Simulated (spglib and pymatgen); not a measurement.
Space group Cmcm (No. 63); a = 4.1346 Å, b = 16.4474 Å, c = 4.1171 Å, α = β = γ = 90.00°

```csv
atom,site,symmetry,x,y,z
Y,4c,m2m,0.0000,0.1098,0.7500
Co,4c,m2m,0.0000,0.6813,0.2500
Ge,4c,m2m,0.0000,0.5451,0.2500
Ge,4c,m2m,0.0000,0.2504,0.2500
```

Problem. What layers does a cut along (001) meet, and what is the surface unit cell?

Solution. Surface mesh 4.135 Å × 8.480 Å, angle 104.1°, area 34.00 Å². The stacking repeats (up to a lateral shift) every 4.117 Å. Layers (atoms within 0.1 Å grouped), per mesh:

```
layer  height (Å)     atoms  gap to next (Å)
-----  ----------  --------  ---------------
1            0.00  Co Ge2 Y             2.06
2            2.06  Co Ge2 Y             2.06
```

Structure: Materials Project mp-1078645, relaxed with DFT. Analysis: spglib and pymatgen, 0.01 Å.
